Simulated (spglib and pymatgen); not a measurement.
A powder of LiMg3 is tetragonal.

Simulated powder pattern, Fe Kα, λ = 1.93735 Å (kinematic, ideal powder, no thermal factors, no anomalous dispersion; the 18 strongest lines at most, above 1 %, up to 2θ = 90°):

```tsv
2θ (°)	I/Imax (%)
26.40	6.3
27.98	22
35.07	6.0
44.43	100
47.58	5.1
50.44	35
54.35	14
57.82	2.9
58.67	5.6
66.34	1.9
71.86	3.0
74.12	11
75.08	1.3
77.31	20
80.25	1.1
80.98	1.1
```

Problem. Index the lines and give the lattice centring and cell parameters.

Solution. Centring I, a = b = 4.5464 Å, c = 8.4844 Å, α = β = γ = 90.00°. Lines: 26.40° (002), 27.98° (101), 35.07° (110), 44.43° (112), 47.58° (103), 50.44° (200), 54.35° (004), 57.82° (202), 58.67° (211), 66.34° (114), 71.86° (213), 74.12° (220), 75.08° (105), 77.31° (204), 80.25° (222), 80.98° (301). The structure behind the pattern has space group I4/mmm (No. 139); the lines alone need not fix it.

The structure is the DFT-relaxed one (GGA, GGA+U or r2SCAN) of Materials Project entry mp-1094567. (spglib and pymatgen; tolerance 0.01 Å.)
